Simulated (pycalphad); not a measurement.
Computed with pycalphad from the COST 507 light-alloy database (1999), at 1 atm. The database dates from 1999; later assessments differ in places, in temperatures and in the compounds included.

How does the equilibrium phase assembly of Al-13.93Sn-5.65Zn (at.%) change on cooling from 827 °C to 87 °C?


```tsv
T (°C)	phases above	phases below
589.8	liquid	fcc + liquid
202.0	fcc + liquid	bct (Sn) + fcc + liquid
197.4	bct (Sn) + fcc + liquid	bct (Sn) + fcc + hcp (Zn)
```
Changes were sought between steps of 20 K, so a narrower field can be missed.
